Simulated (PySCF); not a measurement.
Level of theory: PySCF 2.14.0 with B3LYP-D3(BJ)/def2-TZVP // M06-2X/def2-TZVP. Gas-phase values, no solvent. One relaxed conformer stands for a flexible species; it need not be the lowest. B3LYP has the VWN-RPA correlation part, as in Gaussian. Delta-SCF ions had no search for a lower state. 

Reference species (SMILES): `C=CC=O` (C–C–C–O torsion 180°) (neutral, multiplicity 1).

```yaml
HOMO–LUMO gap: 5.26 eV
vertical ionisation energy (Delta-SCF): 9.96 eV
```

Changed species: `C1(C)OC=1`.

Give the shifts of the HOMO–LUMO gap and vertical ionisation energy (Delta-SCF).

the HOMO–LUMO gap decreases by 0.18 eV, to 5.08 eV; the vertical ionisation energy (Delta-SCF) falls by 1.96 eV, to 8.00 eV.
